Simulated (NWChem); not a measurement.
Species: C$_{4}$H$_{5}$NO; SMILES c1(ccoc1)N

```xyz
11

N     -0.0197     2.0960     0.0751
C     -0.0178     0.7090     0.0045
C      1.1482    -0.1289     0.0135
C      0.6883    -1.4120     0.0072
O     -0.6499    -1.4396    -0.0016
C     -1.0843    -0.1517    -0.0089
H      0.7566     2.5287    -0.4116
H     -0.8937     2.5241    -0.2067
H      2.1877     0.1923     0.0362
H      1.1934    -2.3751     0.0090
H     -2.1601    -0.0014    -0.0062
```
Atoms are numbered in this order, from 1.

All runs: NWChem. Pople sets run with spherical d functions. Coordinates come from a PBE0/def2-SVP optimisation. B3LYP is NWChem's, with the RPA form of VWN correlation. Static field.

```
level              basis functions  isotropic polarisability (bohr³)  anisotropy (bohr³)  relative time
-----------------  ---------------  --------------------------------  ------------------  -------------
B3LYP/6-31G*                    94                              44.8                36.8              1
B3LYP/6-31+G*                  118                              55.4                26.8              2
B3LYP/def2-SVP                 109                              47.2                32.5              1
B3LYP/def2-SVPD                163                              57.4                29.2              4
B3LYP/aug-cc-pVDZ              183                              59.5                28.3              9
```

Times are rough ratios from one shared machine.
